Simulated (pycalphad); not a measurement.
Source of the numbers: pycalphad with the COST 507 light-alloy database (1999); pressure 1 atm. These are 1990s assessments: newer ones move some temperatures and phases.

Molar enthalpy of Al-0.76Zn-0.43Sn (at.%) in equilibrium (SER reference):

```csv
T (°C),H (kJ/mol),phases
827,34.26,liquid
777,32.67,liquid
727,31.08,liquid
702,30.29,liquid
677,29.50,liquid
627,17.91,fcc + liquid
577,15.68,fcc + liquid
527,14.05,fcc + liquid
477,12.50,fcc + liquid
427,11.00,fcc + liquid
377,9.53,fcc + liquid
327,8.10,fcc + liquid
277,6.70,fcc + liquid
227,5.34,fcc + liquid
202,4.63,fcc + bct (Sn)
177,3.97,fcc + bct (Sn)
127,2.66,fcc + bct (Sn)
77,1.39,fcc + bct (Sn)
```

Cooling from 677 °C to 202 °C, across the freezing range, releases 24.9 kJ/mol, or 899 J/g. The slope is 32 J/(mol K) in the liquid and 27 J/(mol K) just below the solidus, where it includes any heat of precipitation. Liquidus 655 °C, solidus 224 °C. Changes were sought between steps of 25 K, so a narrower field can be missed.
